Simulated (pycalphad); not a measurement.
CALPHAD calculation (pycalphad, COST 507 light-alloy database (1999)), 1 atm. These are 1990s assessments: newer ones move some temperatures and phases. Diffusion is slow at the low end, where real alloys seldom reach equilibrium.

Molar enthalpy of Mg-6.48Cu-2.02Zn (at.%) in equilibrium (SER reference):

```tsv
T (K)	H (kJ/mol)	phases
1050	28.53	liquid
1000	26.82	liquid
950	25.11	liquid
900	23.41	liquid
875	22.57	liquid
850	21.75	liquid
800	17.03	liquid + hcp
750	14.24	hcp + liquid
700	8.70	hcp + CUMG2 + LAVES_C15
675	7.96	hcp + CUMG2 + LAVES_C15
650	7.23	hcp + CUMG2 + LAVES_C15
600	5.79	hcp + CUMG2 + LAVES_C15
550	4.39	hcp + CUMG2 + LAVES_C15
500	3.01	hcp + CUMG2 + LAVES_C15
450	1.65	hcp + CUMG2 + LAVES_C15
400	0.33	hcp + CUMG2 + LAVES_C15
350	-0.97	hcp + CUMG2 + LAVES_C15
```

Cooling from 850 K to 700 K, across the freezing range, releases 13.0 kJ/mol, or 471 J/g. The slope is 33 J/(mol K) in the liquid and 30 J/(mol K) just below the solidus, where it includes any heat of precipitation. Liquidus 850 K, solidus 714 K. Changes were sought between steps of 25 K, so a narrower field can be missed.

Database names, with the compositions (at.%) that they take in these runs: CUMG2: Mg 67 Cu 33; LAVES_C15: Zn 32-36 Mg 33 Cu 30-34.
